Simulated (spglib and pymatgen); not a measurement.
**PrSn2 in Cmmm**

Space group Cmmm (No. 65); a = 4.4953 Å, b = 16.5084 Å, c = 4.6075 Å, α = β = γ = 90.00°

```tsv
atom	site	symmetry	x	y	z
Pr	4j	m2m	0.5000	0.3566	0.5000
Sn	4i	m2m	0.0000	0.3108	0.0000
Sn	2c	mmm	0.0000	0.5000	0.5000
Sn	2a	mmm	0.0000	0.0000	0.0000
```

All Pr atoms are moved by 0.15 Å along [001], the rest is kept.

### Question
Give the symmetry of the changed crystal and its independent sites.

### Answer
Orthorhombic, point group mm2 (order 4, from 8), Pearson symbol oS12. (No energy is implied.) Sites in one of the equivalent settings:

Space group Cmm2 (No. 35); a = 4.495 Å, b = 16.508 Å, c = 4.607 Å, α = β = γ = 90.00°

```json
[
 {"atom": "Pr", "site": "4e", "symmetry": "m..", "x": "0.0000", "y": "0.1434", "z": "0.5326"},
 {"atom": "Sn", "site": "4e", "symmetry": "m..", "x": "0.0000", "y": "0.3108", "z": "0.0000"},
 {"atom": "Sn", "site": "2b", "symmetry": "mm2", "x": "0.0000", "y": "0.5000", "z": "0.5000"},
 {"atom": "Sn", "site": "2a", "symmetry": "mm2", "x": "0.0000", "y": "0.0000", "z": "0.0000"}
]
```

Structure: Materials Project mp-1025069, relaxed with DFT. By spglib and pymatgen, symprec 0.01 Å.
